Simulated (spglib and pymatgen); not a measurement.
**Y(GaFe)$_{6}$ in Immm**

Space group Immm (No. 71); a = 5.0505 Å, b = 8.5372 Å, c = 8.6893 Å, α = β = γ = 90.00°

```json
[
 {"atom": "Y", "site": "2a", "symmetry": "mmm", "x": "0.0000", "y": "0.0000", "z": "0.0000"},
 {"atom": "Ga", "site": "4g", "symmetry": "m2m", "x": "0.0000", "y": "0.3341", "z": "0.0000"},
 {"atom": "Ga", "site": "4i", "symmetry": "mm2", "x": "0.0000", "y": "0.0000", "z": "0.3436"},
 {"atom": "Ga", "site": "4j", "symmetry": "mm2", "x": "0.5000", "y": "0.0000", "z": "0.1815"},
 {"atom": "Fe", "site": "4h", "symmetry": "m2m", "x": "0.5000", "y": "0.2450", "z": "0.0000"},
 {"atom": "Fe", "site": "8k", "symmetry": "-1", "x": "0.2500", "y": "0.2500", "z": "0.2500"}
]
```

In the conventional cell, repeated periodically, the Y atom at (0.0000, 0.0000, 0.0000) of the first cell is removed; no atom relaxes.

Task: Give the symmetry of the changed crystal and its independent sites.

Result: Orthorhombic, point group mmm (order 8, from 8), Pearson symbol oP25. (No energy is implied.) Sites in one of the equivalent settings:

Space group Pmmm (No. 47); a = 5.0505 Å, b = 8.5372 Å, c = 8.6893 Å, α = β = γ = 90.00°

```csv
atom,site,symmetry,x,y,z
Ga,2p,m2m,0.5000,0.1659,0.5000
Ga,2q,mm2,0.0000,0.0000,0.3436
Ga,2s,mm2,0.5000,0.0000,0.1815
Fe,2n,m2m,0.0000,0.2550,0.5000
Fe,8A,1,0.2500,0.2500,0.2500
Y,1h,mmm,0.5000,0.5000,0.5000
Ga,2m,m2m,0.0000,0.3341,0.0000
Ga,2t,mm2,0.5000,0.5000,0.1564
Ga,2r,mm2,0.0000,0.5000,0.3185
Fe,2o,m2m,0.5000,0.2450,0.0000
```

Structure: Materials Project mp-1104485, relaxed with DFT. Worked out with spglib and pymatgen to 0.01 Å.
